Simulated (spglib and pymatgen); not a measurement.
An unreduced description of a crystal follows.

```yaml
crystal:
  lattice:
    - [1.74158, 0.67337, -6.40506]
    - [1.92408, -2.81844, -2.95034]
    - [-2.12981, -2.54234, 1.03971]
  atoms:
    - { symbol: Sn, position: [0.28508, 0.85797, 0.12866] }
    - { symbol: Yb, position: [0.78508, 0.85797, 0.12866] }
```

Problem. Determine the space group and list the independent atoms.

Solution. Tetragonal, point group 4/mmm, Pearson symbol tP2; the primitive cell holds 2 atoms. Sites, in one of the equivalent choices of origin:

Space group P4/mmm (No. 123); a = 3.4757 Å, b = 3.4757 Å, c = 4.5111 Å, α = 90.00°, β = 90.00°, γ = 90.00°

```tsv
atom	site	symmetry	x	y	z
Yb	1d	4/mmm	0.5000	0.5000	0.5000
Sn	1a	4/mmm	0.0000	0.0000	0.0000
```

Structure: Materials Project mp-2806, relaxed with DFT. By spglib and pymatgen, symprec 0.01 Å.
